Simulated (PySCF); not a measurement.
Gas-phase reaction: 2 CHF + 5 C2H4 ⇌ 2 HF + 4 C3H5 (allyl)

Energies from PySCF (xtb for GFN2), thermal terms from the rigid-rotor harmonic-oscillator model, ideal gas at 1 bar. † marks an energy on the PBE0/def2-TZVP geometry and frequencies; other levels use their own. MP2 freezes the core. 6-31G* has spherical d functions here. Open shells (unrestricted): C3H5 (allyl) (multiplicity 2); the rest are closed-shell singlets. GFN2 has no spin-polarisation term. B3LYP is the form with VWN-RPA correlation. CHF: computed as isolated molecules; such fragments, hydroxides, amides, oligomers or adducts are transient or little studied in the gas. MP2 isn't extrapolated to the basis-set limit. Warning, spin contamination: C3H5 (allyl) (MP2/def2-TZVPP†).

ωB97M-V/def2-TZVP† gives ΔH°(298 K) = -402 kJ.

Task: What do MP2/def2-TZVPP†, GFN2-xTB, B3LYP/6-31G* give?

Result: MP2/def2-TZVPP†: -375 kJ; GFN2-xTB: -306 kJ; B3LYP/6-31G*: -377 kJ. For scale, ΔH°(298 K) is -402 kJ at this level, -423 kJ at ωB97X-V/def2-TZVP†, and runs from -565 to -306 kJ over the 20 levels computed.
